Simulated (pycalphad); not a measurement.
All values are pycalphad results on the COST 507 light-alloy database (1999) (1 atm), not direct measurements. The database dates from 1999; later assessments differ in places, in temperatures and in the compounds included. Phase fractions are per mole of atoms.

**Question.** Give the equilibrium state of Al-0.8Ta (at.%) at 577 °C.

**Answer.** 
```
T = 850.00 K, P = 101325 Pa, N = 1 mol of atoms
G = -33950 J/mol, H = 14357 J/mol, S = 56.83 J/(mol K)  (SER reference)
chemical potentials (J/mol): Al -32974, Ta -154930
phase             fraction      x(Al)      x(Ta)
FCC_A1              0.9699     0.9995   0.000486
AL3M_D022           0.0301     0.7500     0.2500
```

**Question.** Give the equilibrium state of Al-0.8Ta (at.%) at 1027 °C.

**Answer.** liquid, fraction 0.982, with 0.35 Ta at.%; AL3M_D022, fraction 0.018, with 25.0 Ta at.%.

Database names, with the compositions (at.%) that they take in these runs: AL3M_D022: Al 75 Ta 25. FCC_A1 is fcc.
